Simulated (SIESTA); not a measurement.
A self-consistent single point of SrI2 (P4_2/mnm, 6 atoms in the cell) with SIESTA.

Computed with GGA PBEsol, numerical atomic orbitals DZP, PseudoDojo PBEsol standard norm-conserving potentials (rewritten from UPF to PSML) (SIESTA).

```xyz
6
Lattice="7.7186 0.0000 0.0000 0.0000 7.7186 0.0000 0.0000 0.0000 4.9741" Properties=species:S:1:pos:R:3 pbc="T T T"
Sr     0.0000     0.0000     0.0000
Sr     3.8593     3.8593     2.4870
I      2.3303     2.3303     0.0000
I      5.3883     5.3883     0.0000
I      1.5290     6.1896     2.4870
I      6.1896     1.5290     2.4870
```

Reference input (self-consistent single point, DFT, GGA PBEsol, numerical atomic orbitals DZP, PseudoDojo PBEsol standard norm-conserving potentials (rewritten from UPF to PSML)): XC.functional = GGA; XC.authors = PBEsol; potentials = PseudoDojo PBEsol standard; PAO.BasisSize = DZP; PAO.EnergyShift = 0.01 Ry; MeshCutoff = 350 Ry; kgrid.MonkhorstPack = 3 3 5; OccupationFunction = FD; ElectronicTemperature = 10 K; MaxSCFIterations = 150; SCF.Mixer.Method = Pulay; SCF.Mixer.Weight = 0.2. This run's input differs from it in these lines:

```diff
@@ -30,2 +30,3 @@
 PAO.EnergyShift              0.01 Ry
+PAO.SplitNorm                0.1
 MeshCutoff                   350 Ry
```

Output, abridged:

```
        iscf     Eharris(eV)        E_KS(eV)     FreeEng(eV)     dDmax    Ef(eV) dHmax(eV)
   scf:    1    -3274.077720    -3270.715226    -3270.715226  1.641185 -4.288246  3.450676
   scf:    2    -3270.989162    -3270.855984    -3270.855984  0.020127 -2.008280  2.547737
   scf:    3    -3271.093096    -3270.995857    -3270.995857  0.048602 -2.991584  0.229140
   scf:    4    -3271.002150    -3270.999774    -3270.999774  0.018580 -3.158073  0.056874
   scf:    5    -3270.999973    -3270.999897    -3270.999897  0.002058 -3.115672  0.028693
   scf:    6    -3270.999936    -3270.999919    -3270.999919  0.001194 -3.132945  0.004823
   scf:    7    -3270.999923    -3270.999921    -3270.999921  0.000831 -3.130629  0.000497
   scf:    8    -3270.999921    -3270.999921    -3270.999921  0.000011 -3.130469  0.000876
   scf:    9    -3270.999922    -3270.999921    -3270.999921  0.000022 -3.130876  0.000004
   scf:   10    -3270.999921    -3270.999921    -3270.999921  0.000000 -3.130875  0.000004
SCF Convergence by DM+H criterion
max |DM_out - DM_in|         :     0.0000002266
max |H_out - H_in|      (eV) :     0.0000035335
SCF cycle converged after 10 iterations

Using DM_out to compute the final energy and forces

siesta: E_KS(eV) =            -3270.9999

siesta: E_KS - E_eggbox =     -3270.9999

siesta: Atomic forces (eV/Ang):
     1    0.000000    0.000000   -0.000000
     2   -0.000000    0.000000   -0.000000
     3    0.054807    0.054807    0.000000
     4   -0.054807   -0.054807    0.000000
     5   -0.054807    0.054807    0.000000
     6    0.054807   -0.054807    0.000000
   Tot    0.000000    0.000000   -0.000000
   Max    0.054807
   Res    0.036538    sqrt( Sum f_i^2 / 3N )
   Max    0.054807    constrained

   [... lines left out ...]
siesta: FreeEng =     -3270.999921
   [... lines left out ...]
siesta:     0.004315    0.000000    0.000000
siesta:     0.000000    0.004315   -0.000000
siesta:     0.000000   -0.000000    0.002507

siesta: Cell volume =        296.336204 Ang**3

siesta: Pressure (static):
siesta:                Solid            Molecule  Units
siesta:          -0.00004044         -0.00004259  Ry/Bohr**3
siesta:          -0.00371261         -0.00391022  eV/Ang**3
siesta:          -5.94825644         -6.26486185  kBar
```

The run converged in 10 iterations. Against the reference run the free energy drops by 8.4 meV/atom, the pressure hardly changes (-0.57 to -0.59 GPa), the largest force hardly changes (0.080 to 0.078 eV/Å) and the gap on the mesh goes from 3.384 to 3.408 eV.

The starting cell comes from a database of computed structures (which also holds hypothetical and non-ambient phases and stackings), without a prior relaxation at this level. Spin-orbit coupling is off. Values carry the incompleteness of an atom-centred basis. The basis of the alkali or alkaline-earth atoms may lack their empty d shell, which can raise the gap.
